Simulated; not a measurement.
A self-consistent single point of the (100) slab of Mg3Al (parent structure as set up here; 8 atoms in the cell) with the program

Method of the run: PBE (plane waves, PAW).

This input was run:

Input for the program:
```yaml
crystal:
  lattice:
    - [4.218179, 0.000000, 0.000000]
    - [0.000000, 4.218179, 0.000000]
    - [0.000000, 0.000000, 16.445900]
  atoms:
    - { symbol: Mg, position: [0.500000, 0.500000, 0.434674] }
    - { symbol: Mg, position: [0.500000, 0.000000, 0.304027] }
    - { symbol: Mg, position: [0.000000, 0.500000, 0.304027] }
    - { symbol: Mg, position: [0.500000, 0.500000, 0.695973] }
    - { symbol: Mg, position: [0.500000, 0.000000, 0.565326] }
    - { symbol: Mg, position: [0.000000, 0.500000, 0.565326] }
    - { symbol: Al, position: [0.000000, 0.000000, 0.434674] }
    - { symbol: Al, position: [0.000000, 0.000000, 0.695973] }
basis:
  ecutwfc: 30.9 Ry
kpoints:
  mp_grid:
    grid: [5, 5, 1]
hamiltonian:
  xc: pbe
  pseudopotentials:
    kind: paw
efield:
  axis: 3
  dipole_correction: true
scf:
  occupations:
    method: gaussian
    width: 0.0073 Ry
output:
  forces: true
  eigenvalues: true
```

Output, abridged:

```
WARN dft: RAYON_NUM_THREADS=1 ignored (pool sized by the plan → 1); use --threads N
Pseudopotentials: kind: paw
Pseudopotential: Mg, paw, valence charge 10
Pseudopotential: Al, paw, valence charge 3
Crystal: 8 atoms, lattice volume = 292.622 Å³
Basis set: ecut = 420.4159175005146 eV, 5651 PW (Γ), exchange–correlation on 60×60×240 points (8 copies of the dense FFT grid, shifted against one another)
Bands: 41, of which v1, the nominal top of the filled ones, is band 33 counted from 1 (32 counted from 0)
Symmetry: 8 space group operations
Space group: P4mm (ITA 99), of the structure as read, at distance tolerance 6.6e-5 Å
k-points: 6 of 25
Initial density: superposition of atomic densities (neutral atoms: chi_scale 0, normalization atom), corrected by the library's trained network
Initial wavefunctions: pseudopotential atomic-orbital guess
Eigensolver: davidson
Functional: x = pbe(κ = 0.804, μ = 0.2195149727645171), c = pbe(β = 0.06672455060314922)
SCF iter   1: F=—  HF=-12615.802455 eV  |F-HF|=—  |Δ(HF+E_count)|=         —  Δρ=2.71e-3  dr2=2.79e-1  ethr=1.77e-3  p=-0.070 e·Å  D=-4.34e-2 V/Å  ΔV_dip=0.71 eV  dr2_dipole=1.29e-1  V_vac-E_F(+/−)=4.43/3.72 eV  ⟨swp⟩=14.0  Hψ=1414  notcnv=0
all-band conjugate gradients solve this SCF's bands
efield: sawtooth ramp at fractional position 0.9500 (placed from the atoms, in the widest stretch of the axis that holds none …
preconditioner: auto → LDOS
SCF iter   2: F=—  HF=-12615.774692 eV  |F-HF|=—  |Δ(HF+E_count)|=   2.78e-2  Δρ=1.25e-3  dr2=4.33e-2  ethr=4.22e-4  p=-0.039 e·Å  D=-2.39e-2 V/Å  ΔV_dip=0.39 eV  dr2_dipole=2.95e-2  V_vac-E_F(+/−)=4.17/3.77 eV  ⟨swp⟩=1.5  Hψ=317  notcnv=0  defer=6
SCF iter   3: F=—  HF=-12615.772029 eV  |F-HF|=—  |Δ(HF+E_count)|=   2.66e-3  Δρ=5.10e-4  dr2=3.56e-3  ethr=6.56e-5  p=-0.026 e·Å  D=-1.61e-2 V/Å  ΔV_dip=0.27 eV  dr2_dipole=9.96e-4  V_vac-E_F(+/−)=4.10/3.83 eV  ⟨swp⟩=2.0  Hψ=288  notcnv=0  defer=6
SCF iter   4: F=—  HF=-12615.771581 eV  |F-HF|=—  |Δ(HF+E_count)|=   4.49e-4  Δρ=1.42e-4  dr2=3.80e-4  ethr=5.40e-6  p=-0.023 e·Å  D=-1.41e-2 V/Å  ΔV_dip=0.23 eV  dr2_dipole=1.59e-4  V_vac-E_F(+/−)=4.06/3.83 eV  ⟨swp⟩=2.0  Hψ=285  notcnv=0  defer=6
SCF iter   5: F=—  HF=-12615.771563 eV  |F-HF|=—  |Δ(HF+E_count)|=   1.73e-5  Δρ=3.58e-5  dr2=7.75e-6  ethr=5.76e-7  p=-0.022 e·Å  D=-1.39e-2 V/Å  ΔV_dip=0.23 eV  dr2_dipole=1.54e-6  V_vac-E_F(+/−)=4.06/3.83 eV  ⟨swp⟩=2.0  Hψ=276  notcnv=0  defer=6
SCF iter   6: F=—  HF=-12615.771530 eV  |F-HF|=—  |Δ(HF+E_count)|=   3.34e-5  Δρ=9.32e-6  dr2=8.56e-7  ethr=1.17e-8  p=-0.022 e·Å  D=-1.39e-2 V/Å  ΔV_dip=0.23 eV  dr2_dipole=6.90e-8  V_vac-E_F(+/−)=4.06/3.83 eV  ⟨swp⟩=2.2  Hψ=299  notcnv=0  defer=8
SCF iter   7: F=-12615.771530 eV  HF=-12615.771530 eV  |F-HF|=5.08e-8  |Δ(HF+E_count)|=   9.73e-9  Δρ=2.67e-6  dr2=6.33e-8  ethr=1.52e-10  p=-0.023 e·Å  D=-1.39e-2 V/Å  ΔV_dip=0.23 eV  dr2_dipole=1.00e-8  V_vac-E_F(+/−)=4.06/3.83 eV  ⟨swp⟩=14.7  [...]
WARN: efield: at this solve's end the planar-averaged density reaches 9.53e-4 e/Å³ inside the ramp window [0.8892, 0.1108] (bound 1e-5 e/Å³) …
SCF 1 converged in 7 iterations: F = -12615.771530 eV  dr2 = 6.33e-8
SCF converged after 7 iterations
Free energy (F): -12615.771530 eV
Harris-Foulkes:  -12615.771530 eV  (|F-HF|=5.08e-8)
Internal energy: -12615.744262 eV  (E = F + TS)
E sigma→0 (E₀):  -12615.757896 eV
Entropy (-TS):   -0.027268 eV (-3.408 meV/atom)
Fermi energy:    1.929469 eV
Dipole field:    D = -0.013809 V/Å  (p = -0.022331 e·Å, saw-weighted, corrected)
Work function:   Φ+ = withheld (plateau slope 7.4e-2 eV/Å)   Φ− = withheld (plateau slope 9.5e-2 eV/Å)
Levels:          The Fermi level and band energies are counted from a zero that moves with the ramp; work functions are not
Vacuum region:   at the solve's end the planar-averaged density reaches 9.53e-4 e/Å³ inside the ramp window [0.8892, 0.1108] (bound 1e-5 e/Å³)
--- Per-component energies (eV) ---
  E_band       = -2378.041602
  E_kinetic    = 493.197896
  E_local      = -24444.015463  (includes V_loc(G=0)·N_el)
  E_nonlocal   = 596.515494
  E_hartree    = 10713.571455
  E_xc         = -248.637932
  E_vxc        = -276.047490  (∫ρ·V_xc dr)
  E_paw        = -2688.782605  (= ΣΔE_a)
  E_vpaw       = -174.641292  (= ΣTr[D̂ρ^β])
  E_aug_tail   = -0.000020  (compensation charges beyond the density's cutoff)
  E_efield     = 0.000154  (sawtooth field / dipole correction)
  E_vefield    = -0.207380  (∫n·V_field dr)
  E_ewald      = 2962.406759
  E_smearing   = -0.027268  (= −TS)
  E_closure    = -0.000000  (closes the sum)
  Σ components = -12615.771530   (vs F -12615.771530, Δ=0.00e0)
--- Forces (eV/Å), atoms counted from 1 ---
  atom   1  Mg     0.00000000     0.00000000    -0.08067559
  atom   2  Mg     0.00000000     0.00000000    -0.23934035
  atom   3  Mg     0.00000000     0.00000000    -0.23934035
  atom   4  Mg     0.00000000     0.00000000     0.65071891
  atom   5  Mg    -0.00000000     0.00000000     0.13249638
  atom   6  Mg     0.00000000     0.00000000     0.13249638
  atom   7  Al     0.00000000     0.00000000    -0.14896940
  atom   8  Al    -0.00000000     0.00000000    -0.20716002
  max |Σ_I F_I| component: 2.26e-4 eV/Å
--- Band table (eV; the first three rows and the last of 6) ---
  k-point 0: bands = ["-74.2146", "-74.2095", "-74.1598", "-73.9404", "-73.8477", "-73.8426", "-40.9820", "-40.9789", "-40.9789", "-40.9748", "-40.9461", "-40.9461", "-40.9448", "-40.9000", "-40.9000", "-40.7124", "-40.6865", "-40.6865", "-40.6208", [...]
  k-point 1: bands = ["-74.2141", "-74.2100", "-74.1598", "-73.9404", "-73.8472", "-73.8431", "-40.9813", "-40.9763", "-40.9760", "-40.9755", "-40.9492", "-40.9490", "-40.9448", "-40.9002", "-40.9000", "-40.7124", "-40.6866", "-40.6864", "-40.6185", [...]
  k-point 2: bands = ["-74.2128", "-74.2113", "-74.1598", "-73.9403", "-73.8459", "-73.8443", "-40.9795", "-40.9773", "-40.9695", "-40.9689", "-40.9566", "-40.9560", "-40.9448", "-40.9005", "-40.8999", "-40.7125", "-40.6869", "-40.6863", "-40.6134", [...]
  k-point 5: bands = ["-74.2123", "-74.2118", "-74.1598", "-73.9403", "-73.8454", "-73.8449", "-40.9850", "-40.9787", "-40.9781", "-40.9759", "-40.9498", "-40.9449", "-40.9411", "-40.9005", "-40.9005", "-40.7130", "-40.6869", "-40.6868", "-40.6289", [...]
```

The run converged in 7 iterations.

The starting cell was generated: these elements placed on a structure prototype, without a prior relaxation; it need not be a known phase or ordering of this composition. The slab is cut from that crystal, and its faces are unrelaxed. Its lattice was rescaled in the plane by a random factor within 2.5 % of one.
